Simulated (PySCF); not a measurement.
Gas-phase reaction: 2 SiH2 + 2 H + C4H10 (isobutane) ⇌ 2 ethylsilane

Method: PySCF energies (xtb for GFN2) plus ideal-gas RRHO corrections (1 bar). † marks an energy on the PBE0/def2-TZVP geometry and frequencies; other levels use their own. CCSD(T) freezes the core. 6-31G* has spherical d functions here. Open shells (unrestricted): H (multiplicity 2); the rest are closed-shell singlets. GFN2 has no spin-polarisation term. CCSD(T) isn't extrapolated to the basis-set limit. The harmonic model lacks anharmonicity and excited electronic states, which grow with temperature; levels with a mode under 35 cm⁻¹ are left out. Internal rotation in C4H10 (isobutane), ethylsilane is treated as a harmonic vibration of one conformer, which makes the entropy rough.

ΔH° and ΔS° at 298 K: CCSD(T)/def2-SVP† -855 kJ, -341 J/K; GFN2-xTB -921 kJ, -338 J/K; HF/6-31G* -763 kJ, -343 J/K; HF/def2-TZVP† -789 kJ, -341 J/K; M06-2X/def2-TZVP† -900 kJ, -341 J/K.

Q: With the heat capacities included, give log10 K (1 bar) at 500, 800, 1800, 2000, 2500 K from CCSD(T)/def2-SVP†, GFN2-xTB, HF/6-31G*, HF/def2-TZVP†, M06-2X/def2-TZVP†.

A: 
```tsv
T (K)	CCSD(T)/def2-SVP†	GFN2-xTB	HF/6-31G*	HF/def2-TZVP†	M06-2X/def2-TZVP†
500	71.3	78.4	61.7	64.4	76.1
800	37.7	42.2	31.5	33.3	40.6
1800	6.6	8.9	3.7	4.7	7.9
2000	4.2	6.2	1.5	2.4	5.4
2500	-0.2	1.5	-2.4	-1.6	0.7
```
